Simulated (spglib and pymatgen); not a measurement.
```
BaMnP2O7
1.0
    5.44198     0.00000     0.00000
   -0.47257     7.21962     0.00000
   -0.15006    -1.63254     7.40988
Ba Mn P O
2 2 4 14
Direct
  0.21380   0.77280   0.93310
  0.78620   0.22720   0.06690
  0.20130   0.62410   0.39850
  0.79870   0.37590   0.60150
  0.70680   0.73220   0.20870
  0.29320   0.26780   0.79130
  0.71270   0.82130   0.59860
  0.28730   0.17870   0.40140
  0.54740   0.26670   0.39190
  0.45260   0.73330   0.60810
  0.78030   0.99920   0.73370
  0.21970   0.00080   0.26630
  0.10010   0.33170   0.40320
  0.89990   0.66830   0.59680
  0.73030   0.87430   0.40320
  0.26970   0.12570   0.59680
  0.07120   0.38820   0.80360
  0.92880   0.61180   0.19640
  0.53350   0.38930   0.79960
  0.46650   0.61070   0.20040
  0.28750   0.14870   0.93150
  0.71250   0.85130   0.06850
```

Problem. Give the reciprocal lattice vectors (with 2π) and the volume of the Brillouin zone.

Solution. rows in 1/Å:
```
1.1546  0.0756  0.0400
0.0000  0.8703  0.1917
0.0000  0.0000  0.8479
```

Zone volume 0.8520 Å⁻³.

Problem. How many irreducible k-points remain of a Γ-centred 8×6×6 mesh, with time reversal?

Solution. 148 of 288.

Structure: Materials Project mp-19194, relaxed with DFT. Analysis: spglib and pymatgen, 0.01 Å.
